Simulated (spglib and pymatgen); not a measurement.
CdSn2H12(OF)6: a form to analyse

Space group P-1 (No. 2); a = 6.7105 Å, b = 7.0381 Å, c = 7.0642 Å, α = 78.01°, β = 79.18°, γ = 70.34°

```json
[
 {"atom": "Cd", "site": "1a", "symmetry": "-1", "x": "0.0000", "y": "0.0000", "z": "0.0000"},
 {"atom": "Sn", "site": "2i", "symmetry": "1", "x": "0.3447", "y": "0.3345", "z": "0.3780"},
 {"atom": "H", "site": "2i", "symmetry": "1", "x": "0.3632", "y": "0.1017", "z": "0.8035"},
 {"atom": "H", "site": "2i", "symmetry": "1", "x": "0.2703", "y": "0.8994", "z": "0.2969"},
 {"atom": "H", "site": "2i", "symmetry": "1", "x": "0.0942", "y": "0.7852", "z": "0.3818"},
 {"atom": "H", "site": "2i", "symmetry": "1", "x": "0.2619", "y": "0.2685", "z": "0.9465"},
 {"atom": "H", "site": "2i", "symmetry": "1", "x": "0.8687", "y": "0.2915", "z": "0.2676"},
 {"atom": "H", "site": "2i", "symmetry": "1", "x": "0.7365", "y": "0.3850", "z": "0.0848"},
 {"atom": "O", "site": "2i", "symmetry": "1", "x": "0.1884", "y": "0.8196", "z": "0.2627"},
 {"atom": "O", "site": "2i", "symmetry": "1", "x": "0.2265", "y": "0.1915", "z": "0.8612"},
 {"atom": "O", "site": "2i", "symmetry": "1", "x": "0.7773", "y": "0.2623", "z": "0.1877"},
 {"atom": "F", "site": "2i", "symmetry": "1", "x": "0.4234", "y": "0.0267", "z": "0.3224"},
 {"atom": "F", "site": "2i", "symmetry": "1", "x": "0.0235", "y": "0.3141", "z": "0.4140"},
 {"atom": "F", "site": "2i", "symmetry": "1", "x": "0.3158", "y": "0.4091", "z": "0.0756"}
]
```

Primitive lattice vectors (Å):
```
6.7105  0.0000  0.0000
2.3674  6.6280  0.0000
1.3264  1.0849  6.8533
```

Q: Compute the reciprocal basis b1, b2, b3 (a_i·b_j = 2π δ_ij).

A: rows in 1/Å:
```
 0.9363  -0.3344  -0.1283
 0.0000   0.9480  -0.1501
 0.0000   0.0000   0.9168
```

Zone volume 0.8138 Å⁻³.

Q: Reduce the Γ-centred 4×4×4 Monkhorst–Pack mesh by symmetry and time reversal: how many points are left?

A: 36 of 64.

The structure is the DFT-relaxed one (GGA, GGA+U or r2SCAN) of Materials Project entry mp-1183864. By spglib and pymatgen, symprec 0.01 Å.
